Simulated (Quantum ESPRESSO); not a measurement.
```xyz
10
Lattice="0.0000 5.7383 5.7383 5.7383 0.0000 5.7383 5.7383 5.7383 0.0000" Properties=species:S:1:pos:R:3 pbc="T T T"
Cs     8.6074     8.6074     8.6074
Cs     2.8691     2.8691     2.8691
In     5.7383     5.7383     5.7383
Bi     0.0000     0.0000     0.0000
Cl     2.7320     5.7383     5.7383
Cl     8.7446     5.7383     5.7383
Cl     5.7383     2.7320     5.7383
Cl     5.7383     8.7446     5.7383
Cl     5.7383     5.7383     2.7320
Cl     5.7383     5.7383     8.7446
```
The geometry is a computed Materials Project entry, not a measured one. It is Cs2InBiCl6 in Fm-3m; whether this form has been observed was not checked. Stability against distortions was not tested.

A lattice sum over point charges, one formal value an element (Cs +1, In +1, Bi +3, Cl -1), with no Sternheimer factor, costs far less than a self-consistent run. Taken along the main axis of each site's self-consistent tensor, it gives:

| site | V along that axis, point charges (a.u.) |
|---|---|
| Cl (atoms 5, 6, 7, 8, 9, 10) | 0.038 |

Problem. How do the values of the PAW reconstruction of the field gradient on a scalar-relativistic PBE ground state (a modified build of Quantum ESPRESSO, JTH datasets) compare?

Solution. 
```tsv
site	Vzz, PAW (a.u.)	PAW over point charges
Cl	1.116	29
```
  Cores are frozen. Against all-electron runs on small test molecules, this scheme's |Vzz| missed by −3 to −9 % on Cl.
